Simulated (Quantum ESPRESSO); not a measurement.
K2LiLaCl6, space group Fm-3m (No. 225):

```
K2LaLiCl6
1.0
    0.00000     5.32797     5.32797
    5.32797     0.00000     5.32797
    5.32797     5.32797     0.00000
K Li La Cl
2 1 1 6
Direct
  0.75000   0.75000   0.75000
  0.25000   0.25000   0.25000
  0.50000   0.50000   0.50000
  0.00000   0.00000   0.00000
  0.74106   0.25894   0.25894
  0.25894   0.74106   0.74106
  0.25894   0.74106   0.25894
  0.74106   0.25894   0.74106
  0.25894   0.25894   0.74106
  0.74106   0.74106   0.25894
```
The geometry is a computed Materials Project entry, not a measured one. It is K2LiLaCl6 in Fm-3m; whether this form has been observed was not checked. Stability against distortions was not tested. The run has no spin polarisation.

| site | Wyckoff letter | site symmetry |
|---|---|---|
| K | c | -43m |
| Li | b | m-3m |
| La | a | m-3m |
| Cl | e | 4mm |

Cores are frozen. Against all-electron runs on small test molecules, this scheme's |Vzz| missed by −3 to −9 % on Cl.

### Question
Where does symmetry force the field gradient to vanish or to be axial, and what does a PBE PAW density (pw.x of a modified build of Quantum ESPRESSO, JTH datasets) with the all-electron reconstruction of Petrilli and co-workers give?

### Answer
| site | by symmetry | Vzz (a.u.) | η_Q |
|---|---|---|---|
| K | vanishes (cubic site) | 0 | – |
| Li | vanishes (cubic site) | 0 | – |
| La | vanishes (cubic site) | 0 | – |
| Cl | axial, η = 0 (an axis of order 3 or more) | 0.227 | 0.00 |
